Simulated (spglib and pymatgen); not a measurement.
La$_{3}$SiAgS$_{7}$: a form to analyse

Consider the following.

```xyz
24
Lattice="10.4935 0.0000 0.0000 -5.2467 9.0876 0.0000 0.0000 0.0000 5.8369" Properties=species:S:1:pos:R:3 pbc="T T T"
La     2.7245     6.9260     0.6816
La     5.8576     5.8225     3.6000
La    -2.1136     7.9841     0.6816
La     2.5222     2.1616     3.6000
La    -0.6109     3.2651     0.6816
La     7.3604     1.1035     3.6000
Si     0.0000     6.0584     4.1163
Si     5.2467     3.0292     1.1978
Ag     0.0000     0.0000     0.4161
Ag     0.0000     0.0000     3.3345
S      0.0000     6.0584     2.0002
S      5.2467     3.0292     4.9186
S      7.1146     3.6971     2.0311
S      0.3555     8.0100     4.9495
S      3.7344     4.3129     2.0311
S     -1.8679     5.3905     4.9495
S      4.8912     1.0776     2.0311
S      1.5124     4.7747     4.9495
S     -2.9250     8.2885     3.5209
S      1.8529     1.6111     0.6025
S     -0.4688     2.4102     3.5209
S      8.1718     0.7991     0.6025
S      3.3938     7.4765     3.5209
S      5.7156     6.6774     0.6025
```

**Question.** Reduce this cell to its standard setting and name the space group.

**Answer.** Hexagonal, point group 6, Pearson symbol hP24; the primitive cell holds 24 atoms. Sites, in one of the equivalent choices of origin:

Space group P6₃ (No. 173); a = b = 10.4935 Å, c = 5.8369 Å, α = β = 90.00°, γ = 120.00°

| atom | site | symmetry | x | y | z |
|---|---|---|---|---|---|
| La | 6c | 1 | 0.1214 | 0.3593 | 0.1168 |
| Si | 2b | 3.. | 0.6667 | 0.3333 | 0.2052 |
| Ag | 2a | 3.. | 0.0000 | 0.0000 | 0.0713 |
| S | 2b | 3.. | 0.3333 | 0.6667 | 0.3427 |
| S | 6c | 1 | 0.5254 | 0.1186 | 0.3480 |
| S | 6c | 1 | 0.2652 | 0.1773 | 0.1032 |

Coordinates from mp-17719 of the Materials Project (computed, not measured). Worked out with spglib and pymatgen to 0.01 Å.
